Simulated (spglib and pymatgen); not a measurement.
Space group P2₁/c (No. 14); a = 5.089 Å, b = 10.111 Å, c = 8.095 Å, α = γ = 90.00°, β = 92.86°

```csv
atom,site,symmetry,x,y,z
La,4e,1,0.7326,0.0631,0.2378
Cu,4e,1,0.0089,0.8121,0.4395
Cu,4e,1,0.4992,0.3063,0.0682
Cu,4e,1,0.2367,0.8583,0.1523
Cu,4e,1,0.2493,0.2547,0.3180
Cu,4e,1,0.2069,0.0992,0.0613
Cu,4e,1,0.2500,0.0160,0.4030
```

How many optical modes are there at Γ, of which symmetry, and which show in IR and Raman spectra?

Point group 2/m, 28 atoms in the primitive cell, 84 modes. Γ = 21Ag + 21Bg + 21Au + 21Bu. Acoustic: Au + 2Bu. IR active: 20Au + 19Bu. Raman active: 21Ag + 21Bg. Silent: none. (Labels as in phonopy's character tables, standard setting.)

Coordinates from mp-30590 of the Materials Project (computed, not measured). By spglib and pymatgen, symprec 0.01 Å.
